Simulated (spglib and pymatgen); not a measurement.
ReH8(Br3N)2: cubic, a = 10.4540 Å, b = 10.4540 Å, c = 10.4540 Å, α = 90.00°, β = 90.00°, γ = 90.00°.

**Question.** Compute d for (1 -1 3) and (1 0 -1) and their interplanar angle.

**Answer.** d(1 -1 3) = 3.152 Å, d(1 0 -1) = 7.392 Å, angle between normals 115.2°; both lie in the zone [141].

**Question.** Give the spacings of the planes (-1 1 3) and (213) and the angle between them.

**Answer.** d(-1 1 3) = 3.152 Å, d(213) = 2.794 Å, angle between normals 49.9°; both lie in the zone [0 3 -1].

**Question.** Give the spacings of the planes (331) and (3 -1 -2) and the angle between them.

**Answer.** d(331) = 2.398 Å, d(3 -1 -2) = 2.794 Å, angle between normals 75.8°; both lie in the zone [-5 9 -12].

The structure is the DFT-relaxed one (GGA, GGA+U or r2SCAN) of Materials Project entry mp-505791. Analysis: spglib and pymatgen, 0.01 Å.
